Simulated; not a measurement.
# The stack of 2H-TaOS under 2H-WSSe, shifted by a third of the diagonal between two gates

Aim: screening and gap of the neutral stack of 2H-TaOS under 2H-WSSe, shifted by a third of the diagonal between oppositely charged gates.

Method: plane-wave DFT, PBE-D3(BJ), built-in PAW.

## (1) The structure

The cell holds 6 atoms: 2 S, 1 Ta, 1 O, 1 Se and 1 W. Cell: a = 3.216 Å, b = 3.216 Å, c = 50.373 Å, α = 90.0°, β = 90.0°, γ = 120.0°. Regions: layer 1: 2H-TaOS, 3 atoms (1 S, 1 Ta and 1 O); layer 2: 2H-WSSe, 3 atoms (1 Se, 1 W and 1 S). Vacuum lies along c.

## (2) Relaxation

The starting cell is a guess, so the in-plane lattice and the atoms are relaxed first, with the slab cut off from its images along the normal.

Input file input.yaml:

```yaml
crystal:
  lattice:
    - [3.21603, 0.0, 0.0]
    - [-1.608015, 2.7851636793, 0.0]
    - [0.0, 0.0, 50.3729896139]
  atoms:
    - { symbol: S, position: [0.3333333333, 0.6666666667, 0.4039863458] }
    - { symbol: Ta, position: [0.0, 0.0, 0.4405097116], spin: 1.0 }
    - { symbol: O, position: [0.3333333333, 0.6666666667, 0.4648955122] }
    - { symbol: Se, position: [0.6666666667, 0.3333333333, 0.5244512388] }
    - { symbol: W, position: [0.3333333333, 0.6666666667, 0.5623826769] }
    - { symbol: S, position: [0.6666666667, 0.3333333333, 0.5960136542] }
  periodic: [true, true, false]
magnetization:
  spin_polarized: true
kpoints:
  mp_grid: { grid: [12, 12, 1] }
hamiltonian:
  xc: pbe
  dispersion: d3bj
scf:
  occupations: { method: fermi_dirac, width: 0.05 }
  convergence: { dr2_threshold: 1.0e-09 }
relax:
  f_tol: 0.004
  max_steps: 90
  cell: {}
output:
  write_potential: true
  write_density: true
  volumetric_format: npy
```

Command:

```bash
dft run input.yaml --threads 8 --pin off --max-ram 12288MiB --backend cpu --events-out ev --progress --plain --runs-dir out
```

Numbers of over 12 decimals in the logs are rounded to 6 here.

Log:

```text
Warning: relax.cell: scf.convergence.dr2_threshold = 1e-9 eV is looser than the 1.55028135953e-10 eV advised for a relaxation that steers and ends on the stress (1e-10 eV for each atom of the cell: 6, times the square of relax.cell.stress_2d_tol = 0.05 N/m over 19.7 Å (the atoms' height at the walk's start and 5 Å past either face), 2.542e-2 GPa, over a crystal's default 0.05). What an SCF threshold leaves in a stress goes as its square root, and in the free energy as the threshold itself, and one threshold admits the most on a small cell: [figures from the program's tests cut] Set scf.convergence.dr2_threshold to 1.55028135953e-10 eV or tighter. [rest of the remark cut]
Engine: dft, aarch64-unknown-linux-gnu
Pseudopotentials: kind: paw
Pseudopotential: S, paw, valence charge 6, recommended cutoff 420 eV (normal), S.paw
Pseudopotential: Ta, paw, valence charge 13, recommended cutoff 420 eV (normal), Ta.paw
Pseudopotential: O, paw, valence charge 6, recommended cutoff 420 eV (normal), O.paw
Pseudopotential: Se, paw, valence charge 16, recommended cutoff 420 eV (normal), Se.paw
Pseudopotential: W, paw, valence charge 14, recommended cutoff 420 eV (normal), W.paw
Functional definition: PBE
  parameter kappa = 0.804
  parameter beta = 0.066725
  exchange = pbe_x(kappa = kappa, mu = beta*pi^2/3)
  correlation = pbe_c(beta = beta)
Crystal: 6 atoms, lattice volume = 451.199 Å³
Basis set: ecut = 420 eV, 9001 PW (Γ), exchange–correlation on 48×48×720 points (8 copies of the dense FFT grid, shifted against one another)
Bands: 38, of which v1, the nominal top of the filled ones, is band 31 counted from 1 (30 counted from 0)
Symmetry: 6 space group operations
Space group: P3m1 (ITA 156), of the structure as read, at distance tolerance 7.7e-5 Å
Magnetic group: BNS 156.49 (UNI 1279), of the structure as read, at distance tolerance 7.7e-5 Å
k-points: 19 of 144 (time reversal used)
Non-local potential: S, projectors of the file, l = 0: 2, l = 1: 2, l = 2: 2
Non-local potential: Ta, projectors of the file, l = 0: 3, l = 1: 2, l = 2: 2, l = 3: 1
Non-local potential: O, projectors of the file, l = 0: 2, l = 1: 2, l = 2: 1
Non-local potential: Se, projectors of the file, l = 0: 2, l = 1: 2, l = 2: 3, l = 3: 1
Non-local potential: W, projectors of the file, l = 0: 3, l = 1: 2, l = 2: 2, l = 3: 1
PAW form: soft (Blöchl's): semilocal exchange-correlation on the pseudo side does not see the compensation charge
PAW one-centre angular grid: S, 110 points (default); XC on 64 Gauss nodes
PAW one-centre angular grid: Ta, 590 points (default); XC on 64 Gauss nodes
PAW one-centre angular grid: O, 110 points (default); XC on 64 Gauss nodes
PAW one-centre angular grid: Se, 590 points (default); XC on 64 Gauss nodes
PAW one-centre angular grid: W, 590 points (default); XC on 64 Gauss nodes
Starting moments: Σ|m| = 1 μB on 1 of 6 sites
Initial wavefunctions: pseudopotential atomic-orbital guess
Functional: x = pbe(κ = 0.804, μ = 0.219515), c = pbe(β = 0.066725)
SCF iter   1: F=—  HF=-28164.893004 eV  |F-HF|=—  |Δ(HF+E_count)|=         —  Δρ=2.06e-2 (↑2.06e-2 ↓1.92e-2)  dr2=8.77e0  dr2_m=3.62e-2  M=0.720 μB ∫|m|=0.767 μB  β_m=0.30  ethr=3.10e-3  ⟨swp⟩=14.7  Hψ=9510  notcnv=0
Mixer restart at iter 1: flushing history
preconditioner: auto → LDOS  [metal: Δε(μ)=0.035 eV  Ē_g=8.169 eV  σ=0.050 eV  W_gap=0.17  n_scr=30 (ndim 8)  ℏωp=10.0 eV  f_vac=0.732  D(μ)=2.70/eV (n_scr^D=16)]
spin=Collinear: LDOS preconditioning applied to the charge; magnetization (m = ρ↑ − ρ↓) channel mixes plain (no charge-response kernel on spin).
SCF iter   2: F=—  HF=-28163.541254 eV  |F-HF|=—  |Δ(HF+E_count)|=    1.35e0  Δρ=1.21e-2 (↑1.21e-2 ↓1.11e-2)  dr2=3.15e0  dr2_m=1.75e-2  M=0.719 μB ∫|m|=0.763 μB  β_m=0.48  ethr=3.10e-3  ⟨swp⟩=3.7  Hψ=2847  notcnv=0  defer=81
SCF iter   3: F=—  HF=-28162.918513 eV  |F-HF|=—  |Δ(HF+E_count)|=   6.23e-1  Δρ=2.66e-3 (↑2.62e-3 ↓2.66e-3)  dr2=1.21e-1  dr2_m=2.47e-3  M=0.713 μB ∫|m|=0.741 μB  β_m=0.56  ethr=3.10e-3  ⟨swp⟩=4.0  Hψ=3075  notcnv=0  defer=82
SCF iter   4: F=—  HF=-28162.934549 eV  |F-HF|=—  |Δ(HF+E_count)|=         —  Δρ=1.08e-3 (↑1.08e-3 ↓1.06e-3)  dr2=1.46e-2  dr2_m=1.25e-3  M=0.684 μB ∫|m|=0.701 μB  β_m=0.56  ethr=1.99e-4  ⟨swp⟩=3.6  Hψ=3191  notcnv=0  defer=77
SCF iter   5: F=—  HF=-28162.937537 eV  |F-HF|=—  |Δ(HF+E_count)|=   2.99e-3  Δρ=5.71e-4 (↑5.71e-4 ↓5.59e-4)  dr2=6.22e-3  dr2_m=4.78e-4  M=0.685 μB ∫|m|=0.700 μB  β_m=0.72  ethr=2.40e-5  ⟨swp⟩=3.2  Hψ=2802  notcnv=0  defer=77
SCF iter   6: F=—  HF=-28162.939283 eV  |F-HF|=—  |Δ(HF+E_count)|=   1.75e-3  Δρ=3.33e-4 (↑3.33e-4 ↓3.33e-4)  dr2=1.20e-2  dr2_m=1.30e-4  M=0.684 μB ∫|m|=0.698 μB  β_m=0.63  ethr=1.02e-5  ⟨swp⟩=2.8  Hψ=2316  notcnv=0  defer=77
SCF iter   7: F=—  HF=-28162.938799 eV  |F-HF|=—  |Δ(HF+E_count)|=   4.83e-4  Δρ=1.12e-4 (↑1.12e-4 ↓1.09e-4)  dr2=1.30e-3  dr2_m=1.82e-5  M=0.684 μB ∫|m|=0.697 μB  β_m=0.71  ethr=1.02e-5  ⟨swp⟩=2.7  Hψ=2086  notcnv=0  defer=77
SCF iter   8: F=—  HF=-28162.938919 eV  |F-HF|=—  |Δ(HF+E_count)|=   1.20e-4  Δρ=5.88e-5 (↑5.20e-5 ↓5.88e-5)  dr2=2.26e-4  dr2_m=1.13e-6  M=0.681 μB ∫|m|=0.694 μB  β_m=0.59  ethr=2.13e-6  ⟨swp⟩=2.6  Hψ=2142  notcnv=0  defer=77
SCF iter   9: F=—  HF=-28162.938913 eV  |F-HF|=—  |Δ(HF+E_count)|=   6.33e-6  Δρ=2.25e-5 (↑1.46e-5 ↓2.25e-5)  dr2=7.67e-6  dr2_m=5.98e-7  M=0.682 μB ∫|m|=0.694 μB  β_m=0.59  ethr=3.71e-7  ⟨swp⟩=3.2  Hψ=2430  notcnv=0  defer=77
SCF iter  10: F=—  HF=-28162.938915 eV  |F-HF|=—  |Δ(HF+E_count)|=   2.64e-6  Δρ=1.22e-5 (↑1.05e-5 ↓1.22e-5)  dr2=2.84e-6  dr2_m=2.95e-7  M=0.682 μB ∫|m|=0.694 μB  β_m=0.74  ethr=1.26e-8  ⟨swp⟩=3.3  Hψ=2915  notcnv=0  defer=77
SCF iter  11: F=—  HF=-28162.938920 eV  |F-HF|=—  |Δ(HF+E_count)|=   4.24e-6  Δρ=3.62e-6 (↑3.30e-6 ↓3.62e-6)  dr2=4.25e-7  dr2_m=1.93e-8  M=0.682 μB ∫|m|=0.694 μB  β_m=0.67  ethr=4.66e-9  ⟨swp⟩=3.0  Hψ=2499  notcnv=0  defer=77
SCF iter  12: F=—  HF=-28162.938920 eV  |F-HF|=—  |Δ(HF+E_count)|=   2.98e-7  Δρ=1.41e-6 (↑1.20e-6 ↓1.41e-6)  dr2=2.12e-8  dr2_m=3.74e-9  M=0.682 μB ∫|m|=0.694 μB  β_m=0.72  ethr=6.97e-10  ⟨swp⟩=3.1  Hψ=2708  notcnv=0  defer=77
SCF iter  13: F=—  HF=-28162.938920 eV  |F-HF|=—  |Δ(HF+E_count)|=   9.48e-8  Δρ=5.82e-7 (↑5.82e-7 ↓5.38e-7)  dr2=7.96e-9  dr2_m=8.75e-10  M=0.682 μB ∫|m|=0.694 μB  β_m=0.79  ethr=3.48e-11  ⟨swp⟩=3.4  Hψ=2987  notcnv=0  defer=77
SCF iter  14: F=—  HF=-28162.938920 eV  |F-HF|=—  |Δ(HF+E_count)|=   2.68e-8  Δρ=2.18e-7 (↑2.18e-7 ↓1.53e-7)  dr2=1.41e-9  dr2_m=6.70e-11  M=0.682 μB ∫|m|=0.694 μB  β_m=0.80  ethr=1.31e-11  ⟨swp⟩=3.1  Hψ=2420  notcnv=0  defer=77
[...]
relax step   6: F+E_penalty+E_count = -28164.04532878 eV  Δ(F+E_penalty+E_count) = -1.106e-3 eV  max|allowed force component| = 1.532e-2 eV/Å  Δτ_max = 0.0333 Å  P = -0.006 N/m  Ω = 438.386 Å³  energy of the carried Pulay correction = +2.644e-3 eV  fix = [c, alpha, beta]  reactions: c -0.000 N/m  (12 SCF iters, accepted)
[...]
relax step   7: F+E_penalty+E_count = -28164.04537635 eV  Δ(F+E_penalty+E_count) = -4.757e-5 eV  max|allowed force component| = 1.337e-3 eV/Å  Δτ_max = 0.0061 Å  P = -0.006 N/m  Ω = 438.322 Å³  energy of the carried Pulay correction = +2.658e-3 eV  fix = [c, alpha, beta]  reactions: c -0.000 N/m  (10 SCF iters, accepted)
[...]
relax step   8: F+E_penalty+E_count = -28164.04313093 eV  Δ(F+E_penalty+E_count) = +2.245e-3 eV  max|allowed force component| = 1.227e-3 eV/Å  Δτ_max = 0.0000 Å  P = -0.054 N/m  Ω = 438.322 Å³  fix = [c, alpha, beta]  reactions: c -0.000 N/m  stress off target by 5.37e-2 N/m on what of the cell is left free  SCF on the basis re-selected at this cell (its energy is not comparable with the rows above)  (7 SCF iters)
[...]
relax step   9: F+E_penalty+E_count = -28164.04315869 eV  Δ(F+E_penalty+E_count) = -2.776e-5 eV  max|allowed force component| = 4.598e-4 eV/Å  Δτ_max = 0.0005 Å  P = -0.002 N/m  Ω = 438.209 Å³  energy of the carried Pulay correction = +2.388e-5 eV  fix = [c, alpha, beta]  reactions: c -0.000 N/m  (7 SCF iters, accepted)
iter 1 solved again at ethr=7.96e-8 eV; its pass at ethr=3.10e-3 eV (dr2=4.86e-5 eV) is discarded
SCF iter   1: F=—  HF=-28164.043262 eV  |F-HF|=—  |Δ(HF+E_count)|=         —  Δρ=3.45e-7 (↑3.11e-7 ↓3.45e-7)  dr2=1.81e-9  dr2_m=2.21e-11  M=0.536 μB ∫|m|=0.545 μB  β_m=0.65  ethr=7.96e-8  ⟨swp⟩=7.0  Hψ=17790  notcnv=0
eigensolver tolerance schedule: the retry pair's looser diagonalisation over-reported the residual by 26876.39 of it (diagonalisation noise at 2.23 of the residual, at the tolerance the schedule requests for it); recorded, not acted on — ethr = c·dr2/N_el stays at c = 1.0e-1
spin=Collinear: LDOS preconditioning applied to the charge; magnetization (m = ρ↑ − ρ↓) channel mixes plain (no charge-response kernel on spin).
SCF iter   2: F=—  HF=-28164.043141 eV  |F-HF|=—  |Δ(HF+E_count)|=   1.21e-4  Δρ=2.70e-7 (↑2.70e-7 ↓2.67e-7)  dr2=3.46e-9  dr2_m=3.63e-12  M=0.536 μB ∫|m|=0.545 μB  β_m=0.30  ethr=2.96e-12  ⟨swp⟩=7.9  Hψ=7161  notcnv=0
SCF iter   3: F=—  HF=-28164.043141 eV  |F-HF|=—  |Δ(HF+E_count)|=   1.63e-9  Δρ=1.62e-7 (↑1.62e-7 ↓1.56e-7)  dr2=6.70e-10  dr2_m=2.74e-12  M=0.536 μB ∫|m|=0.545 μB  β_m=0.53  ethr=2.96e-12  ⟨swp⟩=2.8  Hψ=2202  notcnv=0
SCF iter   4: F=-28164.043141 eV  HF=-28164.043141 eV  |F-HF|=3.65e-9  |Δ(HF+E_count)|=   2.53e-9  Δρ=8.74e-8 (↑8.74e-8 ↓8.12e-8)  dr2=1.33e-10  dr2_m=1.06e-12  M=0.536 μB ∫|m|=0.545 μB  ethr=1.10e-12  ⟨swp⟩=13.9  Hψ=12099  notcnv=0
SCF 10 converged in 4 iterations: F = -28164.043141 eV  dr2 = 1.33e-10
relax step  10: F+E_penalty+E_count = -28164.04314108 eV  Δ(F+E_penalty+E_count) = +1.761e-5 eV  max|allowed force component| = 4.616e-4 eV/Å  Δτ_max = 0.0000 Å  P = -0.002 N/m  Ω = 438.209 Å³  fix = [c, alpha, beta]  reactions: c -0.000 N/m  stress off target by 1.85e-3 N/m on what of the cell is left free  SCF on the basis re-selected at this cell (its energy is not comparable with the rows above)  (4 SCF iters)
basis re-selected at this cell: Δ(F+E_penalty+E_count) = +1.761e-5 eV, ΔP = -0.000 N/m vs the last step (what re-selecting the basis moved, of the pressure what is left beyond the Pulay correction that the steps carried, after the strain that the cell walked since its last selection, with what the two solves' SCF thresholds leave and, on support functions, any second-order correction that the steps lacked; it is no m [...]
WARN: The output density's exchange-correlation potential varies sharply where the density is thin. Do not read a vacuum level from v_tot or v_xc, or from such a field of the output density. On a cell that repeats whose density bears no net charge and no dipole along the vacuum's axis use v_es (v_loc + v_h of the components); under efield.dipole_correction with no amplitude use v_es + v_field, which holds any externa [...]
SCF converged after 4 iterations
Magnetization: 0.5357 μB (30.7678 up, 30.2322 down)
Absolute magnetization: 0.5447 μB (∫|ρ↑−ρ↓|, with the PAW one-centre terms)
Spin contamination: 0.0085 ħ² per cell (⟨S²⟩ above its minimum at these occupations)
Per-site moments (μB) at R_I (Å): [(0.012162, 1.016721), (0.169125, 0.874712), (0.052264, 0.874712), (0.00111459, 1.040742), (0.00154812, 0.992653), (0.000471179, 0.992653)]
Free energy (F): -28164.043141 eV
Harris-Foulkes:  -28164.043141 eV  (|F-HF|=3.65e-9)
Internal energy: -28164.022509 eV  (E = F + TS)
E sigma→0 (E₀):  -28164.032825 eV
Entropy (-TS):   -0.020632 eV (-3.439 meV/atom)
Fermi energy:    -5.769739 eV
--- Per-component energies (eV) ---
  E_band       = -1757.025027
  E_kinetic    = 1326.685550
  E_local      = -364957.874969  (includes V_loc(G=0)·N_el)
  E_nonlocal   = -475.831968
  E_hartree    = 181613.537307
  E_xc         = -859.344484
  E_vxc        = -812.354879  (∫ρ·V_xc dr)
  E_paw        = -20228.946855  (= ΣΔE_a)
  E_vpaw       = -64.722275  (= ΣTr[D̂ρ^β])
  E_aug_tail   = 0.001969  (compensation charges beyond the density's cutoff)
  E_ewald      = 175419.712033
  E_disp       = -1.961092  (pairwise vdW)
  E_smearing   = -0.020632  (= −TS)
  E_closure    = -0.000000  (closes the sum)
  Σ components = -28164.043141   (vs F -28164.043141, Δ=0.00e0)
--- Forces (eV/Å), atoms counted from 1 ---
  atom   1  S      0.00000000     0.00000000     0.00037147
  atom   2  Ta     0.00000000     0.00000000    -0.00008852
  atom   3  O      0.00000000     0.00000000    -0.00030075
  atom   4  Se     0.00000000     0.00000000     0.00020033
  atom   5  W      0.00000000    -0.00000000     0.00027695
  atom   6  S     -0.00000000     0.00000000    -0.00046202
  max |Σ_I F_I| component: 2.55e-6 eV/Å
--- 2D stress c σ (N/m, compression-positive) ---
       -0.001845      -0.000000       0.000000
        0.000000      -0.001845       0.000000
        0.000000       0.000000      -0.000000
  P = ½ c Tr σ = -0.0018 N/m
--- Band table (eV; the first three rows and the last of 38) ---
  k-point 0 ↑: bands = [... 27 lower, -6.7578, -6.7578, -6.0165, -4.5115, -2.6215, -2.6215, -2.4112, -2.4112, ... 3 higher]
  k-point 1 ↑: bands = [... 27 lower, -6.9207, -6.8027, -6.0371, -4.6962, -2.8503, -2.7207, -2.6028, -2.5918, ... 3 higher]
  k-point 2 ↑: bands = [... 27 lower, -7.1918, -7.0328, -6.2211, -5.2460, -3.4729, -2.8589, -2.8498, -2.7706, ... 3 higher]
  k-point 18 ↓: bands = [... 27 lower, -8.1725, -7.8809, -5.7071, -5.4431, -3.6526, -3.3052, -2.6556, -1.8217, ... 3 higher]
  the weakly bound empty levels are not read free of the cell's end (no_gap_told)
--- Relaxed structure (8 steps of the walk, 7 accepted, 2 SCFs on fresh bases) ---
  F+E_penalty+E_count = -28164.04314108 eV   max|allowed force component| = 4.616e-4 eV/Å   (the final SCF, on the basis selected at the relaxed cell)
  cell:  # Å, volume = 438.2087 Å³
    - [3.169395, -3.4517072731098853e-18, 0]
    - [-1.584697, 2.744776, 0]
    - [0, 0, 50.3729896139]
  atoms:
    - { symbol: S, position: [0.333333, 0.666667, 0.412592] }
    - { symbol: Ta, position: [-1.8503717076816696e-17, -3.392348130790116e-17, 0.445373] }
    - { symbol: O, position: [0.333333, 0.666667, 0.466646] }
    - { symbol: Se, position: [0.666667, 0.333333, 0.522546] }
    - { symbol: W, position: [0.333333, 0.666667, 0.557029] }
    - { symbol: S, position: [0.666667, 0.333333, 0.588055] }
```

Elapsed: 1.7 min, on 8 threads of Arm Neoverse V2, shared host; peak memory 1.5 GiB; 13 min of CPU time.

The steps of the relaxation:

```tsv
step	energy less that of the first step (eV)	largest force component (eV/Å)	volume (Å³)
1	0.0000	3.1008	451.20
2	-1.0193	1.0293	445.06
3	-1.0988	0.0714	435.37
4	-1.0901	0.2033	439.11
5	-1.1053	0.0460	439.09
6	-1.1064	0.0153	438.39
7	-1.1065	0.0013	438.32
8*	-1.1042	0.0012	438.32
9	-1.1042	0.0005	438.21
10*	-1.1042	0.0005	438.21
```

Relaxation steps marked * repeat the geometry before them on a plane-wave basis chosen anew for their cell, so energy and pressure can jump there. Relaxation step 4 was tried and not accepted.

Forces are held to the 6 operations that the run works with; a distortion that breaks them can't arise in this run.

```tsv
cell as run	before	after	change
a (Å)	3.216	3.169	-1.5 %
b (Å)	3.216	3.169	-1.5 %
```

The atoms that moved most (Å, along periodic axes as changes of fractional coordinates times the final cell, across vacuum about the mean position):

```tsv
atom	dx	dy	dz	length
S1	0.000	0.000	0.433	0.433
S6	0.000	0.000	-0.401	0.401
W5	0.000	0.000	-0.270	0.270
Ta2	0.000	0.000	0.245	0.245
Se4	0.000	0.000	-0.096	0.096
O3	0.000	0.000	0.088	0.088
```

Final coordinates:

```cif
data_structure
_symmetry_space_group_name_H-M 'P 1'
_symmetry_Int_Tables_number 1
_cell_length_a 3.1694
_cell_length_b 3.1694
_cell_length_c 50.3730
_cell_angle_alpha 90.000
_cell_angle_beta 90.000
_cell_angle_gamma 120.000
_cell_volume 438.21
loop_
_atom_site_label
_atom_site_type_symbol
_atom_site_fract_x
_atom_site_fract_y
_atom_site_fract_z
_atom_site_occupancy
S1 S 0.33333 0.66667 0.41259 1
Ta2 Ta 0.00000 0.00000 0.44537 1
O3 O 0.33333 0.66667 0.46665 1
Se4 Se 0.66667 0.33333 0.52255 1
W5 W 0.33333 0.66667 0.55703 1
S6 S 0.66667 0.33333 0.58805 1
```

Numbers from this step:

```
energy at zero smearing : -28164.0328 eV
total moment            : 0.5357 μB
site moments            : 0.01216, 0.1691, 0.05226, 0.001115, 0.001548, 4.71e-4 μB
```

Site moment by atom:

```tsv
atom	site moment (μB)
S1	0.012
Ta2	0.169
O3	0.052
Se4	0.001
W5	0.002
S6	0.000
```

The lattice constant a goes from 3.216 to 3.169 Å.

(Part 1 of 3 ends here.)

[Logs are printed without paths, hosts, clocks, repeated set-up lines and the standing remarks that a program may print on its own settings, such as how far it seeks lower states.]

[Hosts, paths, dates, database ids (printed as entryN), source tags and the programs' standing remarks are cut or masked in the printed files.]

[Maps of the electrostatic potential energy from the program leave out the sawtooth potential of an applied field or a dipole correction, so their vacuum need not be flat; planar profiles and work functions include it.]
